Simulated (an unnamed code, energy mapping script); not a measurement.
# FeCl: J from the energies of magnetic orders, part 2 of 3

Wanted: the magnetic order of FeCl, its couplings and an estimate of its ordering temperature, by PBE+U with a computed U.

PBE with U on Fe d by linear response, ortho-atomic projectors; plane waves, U on orthogonalised atomic orbitals unless named otherwise, collinear spin, no spin–orbit coupling.

So far. Step 4 (Run 1 (parallel; cell A, 4 atoms)): The run ends ferromagnetic. Step 5 (Order 2: compensated +−, cell A of 4 atoms): The run ends antiferromagnetic, 19.53 meV a magnetic atom below the parallel order of its cell.

## 6. Parallel start in cell B (4 atoms)

Level of this step: PBE with U = 5.39 eV on Fe d, ortho-atomic projectors (unnamed code).

A new cell needs its own zero of energy.

This run holds the same structure in another cell (c 5.678 → 6.954 Å, α 90.0 → 73.2°, β 90.0 → 73.2°, γ 90.0 → 60.0°).

File input.yaml:

```yaml
crystal:
  lattice:
    - [0.0, -2.839141712, -2.839141712]
    - [-2.839141712, 0.0, -2.839141712]
    - [2.839141712, 2.839141712, -5.678283424]
  atoms:
    - { symbol: Fe, position: [0.125, 0.125, 0.625], spin: 4.0 }
    - { symbol: Fe, position: [0.625, 0.625, 0.125], spin: 4.0 }
    - { symbol: Cl, position: [0.5, 0.5, 0.5] }
    - { symbol: Cl, position: [0.0, 0.0, 0.0] }
magnetization:
  spin_polarized: true
kpoints:
  mp_grid: { grid: [8, 8, 8] }
hamiltonian:
  xc: pbe
  hubbard:
    sites:
      - { species: Fe, l: d, u_eff: 5.39 }
      - { site: 0, l: d, u_eff: 5.39, starting_ns: [{ spin: up, occupation_matrix: fe1_major }, { spin: down, occupation_matrix: fe1_minor }] }
      - { site: 1, l: d, u_eff: 5.39, starting_ns: [{ spin: up, occupation_matrix: fe1_major }, { spin: down, occupation_matrix: fe1_minor }] }
    projectors: ortho-atomic
    occupation_matrices:
      fe1_major:
        matrix:
          - [0.987, 0.0, 0.0, 0.0, 0.0]
          - [0.0, 0.988, 0.0, 0.0, 0.0]
          - [0.0, 0.0, 0.988, 0.0, 0.0]
          - [0.0, 0.0, 0.0, 0.987, 0.0]
          - [0.0, 0.0, 0.0, 0.0, 0.988]
      fe1_minor:
        matrix:
          - [0.972, 0.0, 0.0, 0.0, 0.0]
          - [0.0, 0.027, 0.0, 0.0, 0.0]
          - [0.0, 0.0, 0.027, 0.0, 0.0]
          - [0.0, 0.0, 0.0, 0.972, 0.0]
          - [0.0, 0.0, 0.0, 0.0, 0.027]
scf:
  occupations: { method: fermi_dirac, width: 0.05 }
output:
  eigenvalues: true
```

The run is started by

```sh
dft run input.yaml --threads 4 --pin off --max-ram 8192MiB --backend cpu --events-out ev --progress --plain --runs-dir out
```

Numbers of over 12 decimals in the logs are rounded to 6 here.

Log:

```text
[...]
Crystal: 4 atoms, lattice volume = 91.542 Å³
Basis set: ecut = 420 eV, 1779 PW (Γ)
Bands: 33, of which v1, the nominal top of the filled ones, is band 23 counted from 1 (22 counted from 0)
Symmetry: 12 space group operations
[...]
k-points: 65 of 512 (time reversal used)
[...]
Starting moments: Σ|m| = 8 μB on 2 of 4 sites
[...]
k-point 0 ↑: bands = [... 19 lower, 3.9506, 3.9506, 4.7257, 4.7257, 5.2377, 5.2377, 5.2377, 6.5626, ... 6 higher]
  k-point 1 ↑: bands = [... 19 lower, 3.9399, 3.9399, 4.7533, 4.7533, 5.1102, 5.2234, 5.2234, 6.7289, ... 6 higher]
  k-point 2 ↑: bands = [... 19 lower, 3.9115, 3.9115, 4.8218, 4.8262, 4.8262, 5.1809, 5.1809, 7.1247, ... 6 higher]
  k-point 64 ↓: bands = [... 19 lower, 5.7259, 9.4982, 10.0874, 10.9663, 11.5415, 11.7399, 11.7460, 12.0009, ... 6 higher]
Occupation matrices written to <dir>
[key lines of the parts left out:]
SCF converged after 14 iterations
Magnetization: 6.0000 μB (26.0000 up, 20.0000 down)
Free energy (F): -11117.382278 eV
Fermi energy:    6.301817 eV
```

The job ended after 13 s (4 threads of Arm Neoverse V2, shared host; peak memory 0.58 GiB; 51 s of CPU time).

The run ends ferromagnetic. For each magnetic atom its energy differs from the parallel run of the first cell by 0.02 meV, an error that one common reference would have brought in.

## 7. Order 4: compensated +−, cell B of 4 atoms

This order reverses 6 of the 12 neighbours at 4.01 Å, 6 of the 6 neighbours at 5.68 Å and 12 of the 24 neighbours at 6.95 Å, counted for an average magnetic atom.

Changes to input.yaml since step 6:

```diff
@@ -7,3 +7,3 @@
     - { symbol: Fe, position: [0.125, 0.125, 0.625], spin: 4.0 }
-    - { symbol: Fe, position: [0.625, 0.625, 0.125], spin: 4.0 }
+    - { symbol: Fe, position: [0.625, 0.625, 0.125], spin: -4.0 }
     - { symbol: Cl, position: [0.5, 0.5, 0.5] }
@@ -20,3 +20,3 @@
       - { site: 0, l: d, u_eff: 5.39, starting_ns: [{ spin: up, occupation_matrix: fe1_major }, { spin: down, occupation_matrix: fe1_minor }] }
-      - { site: 1, l: d, u_eff: 5.39, starting_ns: [{ spin: up, occupation_matrix: fe1_major }, { spin: down, occupation_matrix: fe1_minor }] }
+      - { site: 1, l: d, u_eff: 5.39, starting_ns: [{ spin: up, occupation_matrix: fe1_minor }, { spin: down, occupation_matrix: fe1_major }] }
     projectors: ortho-atomic
```

Log:

```text
[...]
Crystal: 4 atoms, lattice volume = 91.542 Å³
Basis set: ecut = 420 eV, 1779 PW (Γ)
Bands: 33, of which v1, the nominal top of the filled ones, is band 23 counted from 1 (22 counted from 0)
Symmetry: 6 space group operations
[...]
k-points: 65 of 512 (time reversal used)
[...]
Starting moments: Σ|m| = 8 μB on 2 of 4 sites
[...]
k-point 0 ↑: bands = [... 19 lower, 4.8205, 4.8205, 5.5340, 5.5340, 6.8341, 9.4654, 11.5421, 12.1158, ... 6 higher]
  k-point 1 ↑: bands = [... 19 lower, 4.8009, 4.8009, 5.5531, 5.5531, 6.9730, 9.4139, 11.5279, 12.1212, ... 6 higher]
  k-point 2 ↑: bands = [... 19 lower, 4.7579, 4.7579, 5.5953, 5.5953, 7.3368, 9.2410, 11.5022, 12.1352, ... 6 higher]
  k-point 64 ↓: bands = [... 19 lower, 4.3567, 4.4355, 5.6312, 5.7374, 9.8404, 10.5510, 10.7136, 11.5600, ... 6 higher]
Occupation matrices written to <dir>
[key lines of the parts left out:]
SCF converged after 15 iterations
Magnetization: 0.0000 μB (23.0000 up, 23.0000 down)
Free energy (F): -11117.413164 eV
Fermi energy:    6.426380 eV
```

Run time: 14 s. Hardware: 4 threads; peak memory 0.59 GiB.

The run ends antiferromagnetic, 15.45 meV a magnetic atom below the parallel order of its cell.

## 8. Parallel start in cell C (6 atoms)

A new cell needs its own zero of energy.

File input.yaml:

```yaml
crystal:
  lattice:
    - [0.0, -2.839141712, -2.839141712]
    - [-5.678283424, 0.0, 0.0]
    - [2.839141712, 5.678283424, -2.839141712]
  atoms:
    - { symbol: Fe, position: [0.166666667, 0.416666667, 0.333333333], spin: 4.0 }
    - { symbol: Fe, position: [0.833333333, 0.083333333, 0.666666667], spin: 4.0 }
    - { symbol: Fe, position: [0.5, 0.75, 0.0], spin: 4.0 }
    - { symbol: Cl, position: [0.666666667, 0.666666667, 0.333333333] }
    - { symbol: Cl, position: [0.333333333, 0.333333333, 0.666666667] }
    - { symbol: Cl, position: [0.0, 0.0, 0.0] }
magnetization:
  spin_polarized: true
kpoints:
  mp_grid: { grid: [7, 7, 7] }
hamiltonian:
  xc: pbe
  hubbard:
    sites:
      - { species: Fe, l: d, u_eff: 5.39 }
      - { site: 0, l: d, u_eff: 5.39, starting_ns: [{ spin: up, occupation_matrix: fe1_major }, { spin: down, occupation_matrix: fe1_minor }] }
      - { site: 1, l: d, u_eff: 5.39, starting_ns: [{ spin: up, occupation_matrix: fe1_major }, { spin: down, occupation_matrix: fe1_minor }] }
      - { site: 2, l: d, u_eff: 5.39, starting_ns: [{ spin: up, occupation_matrix: fe1_major }, { spin: down, occupation_matrix: fe1_minor }] }
    projectors: ortho-atomic
    occupation_matrices:
      fe1_major:
        matrix:
          - [0.987, 0.0, 0.0, 0.0, 0.0]
          - [0.0, 0.988, 0.0, 0.0, 0.0]
          - [0.0, 0.0, 0.988, 0.0, 0.0]
          - [0.0, 0.0, 0.0, 0.987, 0.0]
          - [0.0, 0.0, 0.0, 0.0, 0.988]
      fe1_minor:
        matrix:
          - [0.972, 0.0, 0.0, 0.0, 0.0]
          - [0.0, 0.027, 0.0, 0.0, 0.0]
          - [0.0, 0.0, 0.027, 0.0, 0.0]
          - [0.0, 0.0, 0.0, 0.972, 0.0]
          - [0.0, 0.0, 0.0, 0.0, 0.027]
scf:
  occupations: { method: fermi_dirac, width: 0.05 }
output:
  eigenvalues: true
```

Log:

```text
[...]
Crystal: 6 atoms, lattice volume = 137.313 Å³
Basis set: ecut = 420 eV, 2679 PW (Γ)
Bands: 49, of which v1, the nominal top of the filled ones, is band 35 counted from 1 (34 counted from 0)
Symmetry: 12 space group operations
[...]
k-points: 64 of 343 (time reversal used)
[...]
Starting moments: Σ|m| = 12 μB on 3 of 6 sites
[...]
k-point 0 ↑: bands = [... 31 lower, 3.9507, 4.4221, 4.4221, 4.6293, 4.6293, 5.2377, 5.2377, 5.2377, ... 10 higher]
  k-point 1 ↑: bands = [... 31 lower, 3.9475, 4.3785, 4.4394, 4.4554, 4.8066, 5.0713, 5.1717, 5.2363, ... 10 higher]
  k-point 2 ↑: bands = [... 31 lower, 3.9361, 4.3082, 4.3682, 4.3844, 4.7476, 4.9671, 4.9758, 5.2229, ... 10 higher]
  k-point 63 ↓: bands = [... 31 lower, 9.8407, 9.8407, 11.2183, 11.4116, 11.4116, 11.7206, 11.7206, 11.9219, ... 10 higher]
Occupation matrices written to <dir>
[key lines of the parts left out:]
SCF converged after 14 iterations
Magnetization: 9.0000 μB (39.0000 up, 30.0000 down)
Free energy (F): -16676.073501 eV
Fermi energy:    6.303273 eV
```

Run time: 36 s. Hardware: 4 threads; peak memory 0.91 GiB; 2.3 min of CPU time.

The run ends ferromagnetic. For each magnetic atom its energy differs from the parallel run of the first cell by -0.01 meV, an error that one common reference would have brought in.

## 9. Order 6: uncompensated ++−, cell C of 6 atoms

This order reverses 6.67 of the 12 neighbours at 4.01 Å, 2.67 of the 6 neighbours at 5.68 Å and 8 of the 24 neighbours at 6.95 Å, counted for an average magnetic atom.

Changes to input.yaml since step 8:

```diff
@@ -8,3 +8,3 @@
     - { symbol: Fe, position: [0.833333333, 0.083333333, 0.666666667], spin: 4.0 }
-    - { symbol: Fe, position: [0.5, 0.75, 0.0], spin: 4.0 }
+    - { symbol: Fe, position: [0.5, 0.75, 0.0], spin: -4.0 }
     - { symbol: Cl, position: [0.666666667, 0.666666667, 0.333333333] }
@@ -23,3 +23,3 @@
       - { site: 1, l: d, u_eff: 5.39, starting_ns: [{ spin: up, occupation_matrix: fe1_major }, { spin: down, occupation_matrix: fe1_minor }] }
-      - { site: 2, l: d, u_eff: 5.39, starting_ns: [{ spin: up, occupation_matrix: fe1_major }, { spin: down, occupation_matrix: fe1_minor }] }
+      - { site: 2, l: d, u_eff: 5.39, starting_ns: [{ spin: up, occupation_matrix: fe1_minor }, { spin: down, occupation_matrix: fe1_major }] }
     projectors: ortho-atomic
```

Log:

```text
[...]
Crystal: 6 atoms, lattice volume = 137.313 Å³
Basis set: ecut = 420 eV, 2679 PW (Γ)
Bands: 49, of which v1, the nominal top of the filled ones, is band 35 counted from 1 (34 counted from 0)
Symmetry: 4 space group operations
[...]
k-points: 64 of 343 (time reversal used)
[...]
Starting moments: Σ|m| = 12 μB on 3 of 6 sites
[...]
k-point 0 ↑: bands = [... 31 lower, 4.6912, 4.7680, 4.9547, 5.5860, 5.6708, 6.7492, 10.4635, 10.7367, ... 10 higher]
  k-point 1 ↑: bands = [... 31 lower, 4.6479, 4.6829, 4.9177, 5.5736, 5.6957, 6.9717, 10.0960, 10.5849, ... 10 higher]
  k-point 2 ↑: bands = [... 31 lower, 4.4444, 4.6182, 4.8335, 5.5300, 5.7456, 7.5198, 9.6221, 9.9233, ... 10 higher]
  k-point 63 ↓: bands = [... 31 lower, 5.6957, 5.7823, 9.3881, 10.1859, 10.2223, 11.0883, 11.3479, 11.3933, ... 10 higher]
Occupation matrices written to <dir>
[key lines of the parts left out:]
SCF converged after 19 iterations
Magnetization: 3.0000 μB (36.0000 up, 33.0000 down)
Free energy (F): -16676.123770 eV
Fermi energy:    6.404922 eV
```

Elapsed: 46 s, on 4 threads; peak memory 0.94 GiB.

The run ends ferrimagnetic, 16.76 meV a magnetic atom below the parallel order of its cell.

## 10. Order 7: parallel, cell D of 6 atoms

A new cell needs its own zero of energy.

This run holds the same structure in another cell (b 5.678 → 4.015 Å, c 6.954 → 8.978 Å, α 114.1 → 102.9°, β 106.8 → 102.9°).

File input.yaml:

```yaml
crystal:
  lattice:
    - [0.0, 2.839141712, 2.839141712]
    - [0.0, 2.839141712, -2.839141712]
    - [-8.517425136, -2.839141712, 0.0]
  atoms:
    - { symbol: Fe, position: [0.416666667, 0.916666667, 0.833333333], spin: 4.0 }
    - { symbol: Fe, position: [0.75, 0.25, 0.5], spin: 4.0 }
    - { symbol: Fe, position: [0.083333333, 0.583333333, 0.166666667], spin: 4.0 }
    - { symbol: Cl, position: [0.0, 0.0, 0.0] }
    - { symbol: Cl, position: [0.333333333, 0.333333333, 0.666666667] }
    - { symbol: Cl, position: [0.666666667, 0.666666667, 0.333333333] }
magnetization:
  spin_polarized: true
kpoints:
  mp_grid: { grid: [7, 7, 7] }
hamiltonian:
  xc: pbe
  hubbard:
    sites:
      - { species: Fe, l: d, u_eff: 5.39 }
      - { site: 0, l: d, u_eff: 5.39, starting_ns: [{ spin: up, occupation_matrix: fe1_major }, { spin: down, occupation_matrix: fe1_minor }] }
      - { site: 1, l: d, u_eff: 5.39, starting_ns: [{ spin: up, occupation_matrix: fe1_major }, { spin: down, occupation_matrix: fe1_minor }] }
      - { site: 2, l: d, u_eff: 5.39, starting_ns: [{ spin: up, occupation_matrix: fe1_major }, { spin: down, occupation_matrix: fe1_minor }] }
    projectors: ortho-atomic
    occupation_matrices:
      fe1_major:
        matrix:
          - [0.987, 0.0, 0.0, 0.0, 0.0]
          - [0.0, 0.988, 0.0, 0.0, 0.0]
          - [0.0, 0.0, 0.988, 0.0, 0.0]
          - [0.0, 0.0, 0.0, 0.987, 0.0]
          - [0.0, 0.0, 0.0, 0.0, 0.988]
      fe1_minor:
        matrix:
          - [0.972, 0.0, 0.0, 0.0, 0.0]
          - [0.0, 0.027, 0.0, 0.0, 0.0]
          - [0.0, 0.0, 0.027, 0.0, 0.0]
          - [0.0, 0.0, 0.0, 0.972, 0.0]
          - [0.0, 0.0, 0.0, 0.0, 0.027]
scf:
  occupations: { method: fermi_dirac, width: 0.05 }
output:
  eigenvalues: true
```

Log:

```text
[...]
Crystal: 6 atoms, lattice volume = 137.313 Å³
Basis set: ecut = 420 eV, 2649 PW (Γ)
Bands: 49, of which v1, the nominal top of the filled ones, is band 35 counted from 1 (34 counted from 0)
Symmetry: 24 space group operations
[...]
k-points: 40 of 343 (time reversal used)
[...]
Starting moments: Σ|m| = 12 μB on 3 of 6 sites
[...]
k-point 0 ↑: bands = [... 31 lower, 4.1273, 4.1404, 4.1404, 4.4791, 4.4791, 5.2377, 5.2377, 5.2377, ... 10 higher]
  k-point 1 ↑: bands = [... 31 lower, 4.1705, 4.3389, 4.3389, 4.3696, 4.5950, 5.1787, 5.2051, 5.2051, ... 10 higher]
  k-point 2 ↑: bands = [... 31 lower, 4.1923, 4.2826, 4.5604, 4.5604, 4.7072, 5.0547, 5.1104, 5.1104, ... 10 higher]
  k-point 39 ↓: bands = [... 31 lower, 9.4817, 9.4817, 11.5487, 11.5487, 11.7806, 11.7806, 11.8187, 11.8188, ... 10 higher]
Occupation matrices written to <dir>
[key lines of the parts left out:]
SCF converged after 14 iterations
Magnetization: 9.0000 μB (39.0000 up, 30.0000 down)
Free energy (F): -16676.073489 eV
Fermi energy:    6.300410 eV
```

The job ended after 22 s (4 threads; peak memory 0.71 GiB).

The run ends ferromagnetic. For each magnetic atom its energy differs from the parallel run of the first cell by 0.00 meV, an error that one common reference would have brought in.

## 11. Uncompensated ++− start in cell D (6 atoms)

This order reverses 5.33 of the 12 neighbours at 4.01 Å, 1.33 of the 6 neighbours at 5.68 Å and 16 of the 24 neighbours at 6.95 Å, counted for an average magnetic atom.

Changes to input.yaml since step 10:

```diff
@@ -8,3 +8,3 @@
     - { symbol: Fe, position: [0.75, 0.25, 0.5], spin: 4.0 }
-    - { symbol: Fe, position: [0.083333333, 0.583333333, 0.166666667], spin: 4.0 }
+    - { symbol: Fe, position: [0.083333333, 0.583333333, 0.166666667], spin: -4.0 }
     - { symbol: Cl, position: [0.0, 0.0, 0.0] }
@@ -23,3 +23,3 @@
       - { site: 1, l: d, u_eff: 5.39, starting_ns: [{ spin: up, occupation_matrix: fe1_major }, { spin: down, occupation_matrix: fe1_minor }] }
-      - { site: 2, l: d, u_eff: 5.39, starting_ns: [{ spin: up, occupation_matrix: fe1_major }, { spin: down, occupation_matrix: fe1_minor }] }
+      - { site: 2, l: d, u_eff: 5.39, starting_ns: [{ spin: up, occupation_matrix: fe1_minor }, { spin: down, occupation_matrix: fe1_major }] }
     projectors: ortho-atomic
```

Log:

```text
[...]
Crystal: 6 atoms, lattice volume = 137.313 Å³
Basis set: ecut = 420 eV, 2649 PW (Γ)
Bands: 49, of which v1, the nominal top of the filled ones, is band 35 counted from 1 (34 counted from 0)
Symmetry: 8 space group operations
[...]
k-points: 40 of 343 (time reversal used)
[...]
Starting moments: Σ|m| = 12 μB on 3 of 6 sites
[...]
k-point 0 ↑: bands = [... 31 lower, 4.8683, 4.8959, 4.8959, 5.5253, 5.5367, 6.7509, 9.3075, 9.4230, ... 10 higher]
  k-point 1 ↑: bands = [... 31 lower, 4.8088, 4.8915, 4.8915, 5.5255, 5.5590, 6.8624, 9.0924, 9.4523, ... 10 higher]
  k-point 2 ↑: bands = [... 31 lower, 4.6922, 4.8814, 4.8814, 5.5258, 5.5932, 7.1658, 8.6637, 9.4411, ... 10 higher]
  k-point 39 ↓: bands = [... 31 lower, 5.6690, 5.7890, 9.1255, 9.7352, 9.9908, 11.2093, 11.5509, 11.6681, ... 10 higher]
Occupation matrices written to <dir>
[key lines of the parts left out:]
SCF converged after 16 iterations
Magnetization: 3.0000 μB (36.0000 up, 33.0000 down)
Free energy (F): -16676.112877 eV
Fermi energy:    6.400367 eV
```

The job ended after 24 s (4 threads; peak memory 0.73 GiB; 95 s of CPU time).

The run ends ferrimagnetic, 13.13 meV a magnetic atom below the parallel order of its cell.

## 12. Parallel start in cell E (6 atoms)

The parallel order again, as the reference for this cell.

This run holds the same structure in another cell (c 8.978 → 9.835 Å, α 102.9 → 90.0°, β 102.9 → 90.0°, γ 90.0 → 120.0°).

File input.yaml:

```yaml
crystal:
  lattice:
    - [0.0, 2.839141712, 2.839141712]
    - [-2.839141712, 0.0, -2.839141712]
    - [-5.678283424, -5.678283424, 5.678283424]
  atoms:
    - { symbol: Fe, position: [0.333333333, 0.666666667, 0.916666667], spin: 4.0 }
    - { symbol: Fe, position: [0.666666667, 0.333333333, 0.583333333], spin: 4.0 }
    - { symbol: Fe, position: [0.0, 0.0, 0.25], spin: 4.0 }
    - { symbol: Cl, position: [0.0, 0.0, 0.0] }
    - { symbol: Cl, position: [0.333333333, 0.666666667, 0.666666667] }
    - { symbol: Cl, position: [0.666666667, 0.333333333, 0.333333333] }
magnetization:
  spin_polarized: true
kpoints:
  mp_grid: { grid: [7, 7, 3] }
hamiltonian:
  xc: pbe
  hubbard:
    sites:
      - { species: Fe, l: d, u_eff: 5.39 }
      - { site: 0, l: d, u_eff: 5.39, starting_ns: [{ spin: up, occupation_matrix: fe1_major }, { spin: down, occupation_matrix: fe1_minor }] }
      - { site: 1, l: d, u_eff: 5.39, starting_ns: [{ spin: up, occupation_matrix: fe1_major }, { spin: down, occupation_matrix: fe1_minor }] }
      - { site: 2, l: d, u_eff: 5.39, starting_ns: [{ spin: up, occupation_matrix: fe1_major }, { spin: down, occupation_matrix: fe1_minor }] }
    projectors: ortho-atomic
    occupation_matrices:
      fe1_major:
        matrix:
          - [0.987, 0.0, 0.0, 0.0, 0.0]
          - [0.0, 0.988, 0.0, 0.0, 0.0]
          - [0.0, 0.0, 0.988, 0.0, 0.0]
          - [0.0, 0.0, 0.0, 0.987, 0.0]
          - [0.0, 0.0, 0.0, 0.0, 0.988]
      fe1_minor:
        matrix:
          - [0.972, 0.0, 0.0, 0.0, 0.0]
          - [0.0, 0.027, 0.0, 0.0, 0.0]
          - [0.0, 0.0, 0.027, 0.0, 0.0]
          - [0.0, 0.0, 0.0, 0.972, 0.0]
          - [0.0, 0.0, 0.0, 0.0, 0.027]
scf:
  occupations: { method: fermi_dirac, width: 0.05 }
output:
  eigenvalues: true
```

Log:

```text
[...]
Crystal: 6 atoms, lattice volume = 137.313 Å³
Basis set: ecut = 420 eV, 2685 PW (Γ)
Bands: 49, of which v1, the nominal top of the filled ones, is band 35 counted from 1 (34 counted from 0)
Symmetry: 18 space group operations
[...]
k-points: 20 of 147 (time reversal used)
[...]
Starting moments: Σ|m| = 12 μB on 3 of 6 sites
[...]
k-point 0 ↑: bands = [... 31 lower, 3.9507, 4.8895, 4.8895, 4.8895, 4.8895, 5.2377, 5.2377, 5.2377, ... 10 higher]
  k-point 1 ↑: bands = [... 31 lower, 4.2724, 4.7477, 4.7477, 4.8934, 5.0652, 5.0652, 5.1927, 5.1927, ... 10 higher]
  k-point 2 ↑: bands = [... 31 lower, 3.9443, 4.5020, 4.5988, 4.8107, 4.8528, 4.9944, 5.1125, 5.1856, ... 10 higher]
  k-point 19 ↓: bands = [... 31 lower, 9.8459, 10.0400, 11.1637, 11.2318, 11.5298, 11.7145, 11.7595, 11.8085, ... 10 higher]
Occupation matrices written to <dir>
[key lines of the parts left out:]
SCF converged after 14 iterations
Magnetization: 9.0000 μB (39.0000 up, 30.0000 down)
Free energy (F): -16676.073477 eV
Fermi energy:    6.282536 eV
```

Run time: 10 s. Hardware: 4 threads; peak memory 0.55 GiB; 39 s of CPU time.

The run ends ferromagnetic. For each magnetic atom its energy differs from the parallel run of the first cell by 0.00 meV, an error that one common reference would have brought in.

(Part 2 of 3 ends here.)

[Logs and program files are shortened in this print: banners, set-up blocks, solver, clock and traceback lines can be left out without a mark of their own.]

[Logs are printed without paths, hosts, clocks, repeated set-up lines and the standing remarks that a program may print on its own settings, such as how far it seeks lower states.]

[Hosts, paths, dates, database ids (printed as entryN), source tags and the programs' standing remarks are cut or masked in the printed files.]

[Where a cell is said to come from a database of computed structures, the database is the Materials Project.]
